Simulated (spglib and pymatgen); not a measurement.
**Ca3Cd2: one structure**

A powder of Ca3Cd2 is tetragonal.

Simulated powder pattern, Cu Kα, λ = 1.54184 Å (kinematic, ideal powder, no thermal factors, no anomalous dispersion; the 18 strongest lines at most, above 1 %, up to 2θ = 90°):

```
2θ (°)  I/Imax (%)
------  ----------
14.24           46
14.90           19
22.03           17
22.61           40
30.06           15
30.82           19
31.77          100
32.19           55
34.10           15
34.88           30
36.39           13
36.85           28
39.35           15
41.05           17
43.35           21
44.54           19
54.94           18
63.16           21
```

Problem. Assign Miller indices and find the cell.

Solution. Centring P, a = 8.795 Å, b = 8.795 Å, c = 8.071 Å, α = 90.00°, β = 90.00°, γ = 90.00°. Lines: 14.24° (110), 14.90° (101), 22.03° (002), 22.61° (210), 30.06° (202), 30.82° (221), 31.77° (212), 32.19° (310), 34.10° (311), 34.88° (103), 36.39° (113), 36.85° (320), 39.35° (312), 41.05° (400), 43.35° (322), 44.54° (223), 54.94° (413), 63.16° (433)+(503). The structure behind the pattern has space group P4₂/mnm (No. 136); the lines alone need not fix it.

Structure: Materials Project mp-18167, relaxed with DFT. (spglib and pymatgen; tolerance 0.01 Å.)
